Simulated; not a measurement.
# Worked example: self-consistent single point of CsCu2Br3 (Cmcm, 12 atoms in the cell) in the unnamed code

Computed with PBEsol, default PAW files made with PBE (plane waves; the unnamed code).

Input:

Input for a build of the unnamed code from before 0.2:
```yaml
crystal:
  lattice:
    - [4.935615, -6.173900, 0.000000]
    - [4.935615, 6.173900, 0.000000]
    - [0.000000, 0.000000, 5.813210]
  atoms:
    - { symbol: Cs, position: [0.322000, 0.678000, 0.250000] }
    - { symbol: Cs, position: [0.678000, 0.322000, 0.750000] }
    - { symbol: Cu, position: [0.844000, 0.844000, 0.000000] }
    - { symbol: Cu, position: [0.156000, 0.156000, 0.500000] }
    - { symbol: Cu, position: [0.156000, 0.156000, 0.000000] }
    - { symbol: Cu, position: [0.844000, 0.844000, 0.500000] }
    - { symbol: Br, position: [0.881900, 0.118100, 0.250000] }
    - { symbol: Br, position: [0.118100, 0.881900, 0.750000] }
    - { symbol: Br, position: [0.833200, 0.596000, 0.250000] }
    - { symbol: Br, position: [0.166800, 0.404000, 0.750000] }
    - { symbol: Br, position: [0.596000, 0.833200, 0.750000] }
    - { symbol: Br, position: [0.404000, 0.166800, 0.250000] }
kpoints:
  mp_grid:
    grid: [3, 3, 4]
hamiltonian:
  xc: pbesol
  pseudopotentials:
    kind: paw
scf:
  occupations:
    method: fermi_dirac
    width: 0.01 Ry
output:
  forces: true
  eigenvalues: true
  stress: true
```

Log, with long lists cut:

```
WARN basis.ecutwfc = 420 eV, the default
WARN dft: RAYON_NUM_THREADS=1 ignored (pool sized by the plan → 1); use --threads N
scf.n_bands auto-derived: 84 (N_el = 136.0; filled up to band 68; 82 by the electrons, moments and atoms)
Pseudopotentials: kind: paw
Pseudopotential: Cs, paw, valence charge 9
Pseudopotential: Cu, paw, valence charge 19
Pseudopotential: Br, paw, valence charge 7
Crystal: 12 atoms, lattice volume = 354.280 Å³
Basis set: ecut = 420 eV, 6967 PW (Γ), exchange–correlation on 108×108×80 points (8 copies of the dense FFT grid, shifted against one another)
Bands: 84, of which v1, the nominal top of the filled ones, is band 68 counted from 1 (67 counted from 0)
Symmetry: 8 space group operations
Space group: Cmcm (ITA 63), of the structure as read, at distance tolerance 7.1e-5 Å
k-points: 12 of 36
PAW frozen core: Cs, regenerated for the run's functional, and the local potential with it
PAW frozen core: Cu, regenerated for the run's functional, and the local potential with it
PAW frozen core: Br, regenerated for the run's functional, and the local potential with it
Initial density: superposition of atomic densities (neutral atoms: chi_scale 0, normalization atom), corrected by the library's trained network
Initial wavefunctions: pseudopotential atomic-orbital guess
Eigensolver: davidson
Functional: x = pbesol(κ = 0.804, μ = 0.12345679012345678), c = pbesol(β = 0.046)
SCF iter   1: F=—  HF=-53954.732488 eV  |F-HF|=—  |Δ(HF+E_count)|=         —  Δρ=6.74e-3  dr2=9.52e-2  ethr=1.77e-3  ⟨swp⟩=9.4  Hψ=4705  notcnv=0  defer=1
all-band conjugate gradients solve this SCF's bands
preconditioner: auto → Resta (q_TF=auto, 2.326 Å⁻¹)
SCF iter   2: F=—  HF=-53954.734419 eV  |F-HF|=—  |Δ(HF+E_count)|=   1.93e-3  Δρ=4.97e-3  dr2=6.28e-2  ethr=7.00e-5  ⟨swp⟩=2.0  Hψ=2109  notcnv=0  defer=5
SCF iter   3: F=—  HF=-53954.716341 eV  |F-HF|=—  |Δ(HF+E_count)|=   1.81e-2  Δρ=1.34e-3  dr2=6.90e-3  ethr=4.62e-5  ⟨swp⟩=2.6  Hψ=1594  notcnv=0  defer=5
SCF iter   4: F=—  HF=-53954.715812 eV  |F-HF|=—  |Δ(HF+E_count)|=   5.29e-4  Δρ=5.03e-4  dr2=7.68e-4  ethr=5.07e-6  ⟨swp⟩=2.0  Hψ=1567  notcnv=0  defer=5
SCF iter   5: F=—  HF=-53954.715679 eV  |F-HF|=—  |Δ(HF+E_count)|=   1.34e-4  Δρ=1.60e-4  dr2=1.17e-4  ethr=5.65e-7  ⟨swp⟩=2.0  Hψ=1411  notcnv=0  defer=5
SCF iter   6: F=—  HF=-53954.715723 eV  |F-HF|=—  |Δ(HF+E_count)|=   4.39e-5  Δρ=5.84e-5  dr2=1.01e-5  ethr=8.62e-8  ⟨swp⟩=2.0  Hψ=1486  notcnv=0  defer=5
SCF iter   7: F=—  HF=-53954.715893 eV  |F-HF|=—  |Δ(HF+E_count)|=   1.71e-4  Δρ=1.67e-5  dr2=8.99e-7  ethr=7.40e-9  ⟨swp⟩=2.0  Hψ=1606  notcnv=0  defer=5
SCF iter   8: F=-53954.715894 eV  HF=-53954.715894 eV  |F-HF|=7.49e-9  |Δ(HF+E_count)|=   2.14e-7  Δρ=3.57e-6  dr2=7.52e-8  ethr=7.35e-11  ⟨swp⟩=10.9  Hψ=4969  notcnv=0
SCF 1 converged in 8 iterations: F = -53954.715894 eV  dr2 = 7.52e-8
SCF converged after 8 iterations
Free energy (F): -53954.715894 eV
Harris-Foulkes:  -53954.715894 eV  (|F-HF|=7.49e-9)
Internal energy: -53954.712740 eV  (E = F + TS)
E sigma→0 (E₀):  -53954.714317 eV
Entropy (-TS):   -0.003153 eV (-0.263 meV/atom)
Fermi energy:    6.246696 eV
--- Per-component energies (eV) ---
  E_band       = -2337.830741
  E_kinetic    = 2287.322215
  E_local      = -31930.327705  (includes V_loc(G=0)·N_el)
  E_nonlocal   = 2117.292521
  E_hartree    = 14264.965216
  E_xc         = -2261.223146
  E_vxc        = -1324.714229  (∫ρ·V_xc dr)
  E_paw        = -29747.233080  (= ΣΔE_a)
  E_vpaw       = -2017.338658  (= ΣTr[D̂ρ^β])
  E_aug_tail   = 0.001073  (compensation charges beyond the density's cutoff)
  E_ewald      = -8687.176584
  E_core_change = 1.666751  (= ΣΔE_core)
  E_smearing   = -0.003153  (= −TS)
  E_closure    = -0.000000  (closes the sum)
  Σ components = -53954.715894   (vs F -53954.715894, Δ=0.00e0)
--- Forces (eV/Å), atoms counted from 1 ---
  atom   1  Cs     0.00000000     0.02133306     0.00000000
  atom   2  Cs    -0.00000000    -0.02133306    -0.00000000
  atom   3  Cu     0.08382798    -0.00000000     0.00000000
  atom   4  Cu    -0.08382798    -0.00000000     0.00000000
  atom   5  Cu    -0.08382798     0.00000000    -0.00000000
  atom   6  Cu     0.08382798    -0.00000000     0.00000000
  atom   7  Br    -0.00000000    -0.31800017    -0.00000000
  atom   8  Br     0.00000000     0.31800017     0.00000000
  atom   9  Br     0.19329764     0.14809767     0.00000000
  atom  10  Br    -0.19329764    -0.14809767    -0.00000000
  atom  11  Br     0.19329764    -0.14809767    -0.00000000
  atom  12  Br    -0.19329764     0.14809767     0.00000000
  max |Σ_I F_I| component: 5.55e-17 eV/Å
--- Stress (GPa, compression-positive) ---
       -1.572416       0.000000       0.000000
        0.000000      -1.165738       0.000000
        0.000000       0.000000      -2.132726
  P = ⅓ Tr σ = -1.6236 GPa (-16.236 kbar)
  The stress holds the Pulay correction. Without it, at fixed plane waves, as pw.x and ABINIT print it: P = -1.6531 GPa
--- Band table (eV; the first three rows and the last of 12) ---
  k-point 0: bands = ["-105.2622", "-105.2621", "-105.2615", "-105.2614", "-62.8571", "-62.8568", "-62.8449", "-62.8447", "-62.8306", "-62.8295", "-62.8277", "-62.8267", "-62.8255", "-62.8253", "-62.8242", "-62.8239", "-16.0615", "-16.0534", [...]
  k-point 1: bands = ["-105.2620", "-105.2620", "-105.2616", "-105.2615", "-62.8553", "-62.8550", "-62.8466", "-62.8464", "-62.8304", "-62.8297", "-62.8275", "-62.8269", "-62.8253", "-62.8251", "-62.8244", "-62.8241", "-16.0589", "-16.0532", [...]
  k-point 2: bands = ["-105.2618", "-105.2618", "-105.2617", "-105.2617", "-62.8509", "-62.8509", "-62.8507", "-62.8507", "-62.8301", "-62.8301", "-62.8272", "-62.8272", "-62.8248", "-62.8248", "-62.8246", "-62.8246", "-16.0546", "-16.0546", [...]
  k-point 11: bands = ["-105.2618", "-105.2618", "-105.2617", "-105.2617", "-62.8509", "-62.8509", "-62.8507", "-62.8507", "-62.8301", "-62.8301", "-62.8272", "-62.8272", "-62.8248", "-62.8248", "-62.8246", "-62.8246", "-16.0545", "-16.0545", [...]
```

The run converged in 8 iterations.

The starting cell comes from a database of published, mostly measured structures (it also holds non-ambient and calculated ones), without a prior relaxation at this level. The unnamed code's pressure includes its estimate of the finite-basis (Pulay) stress.
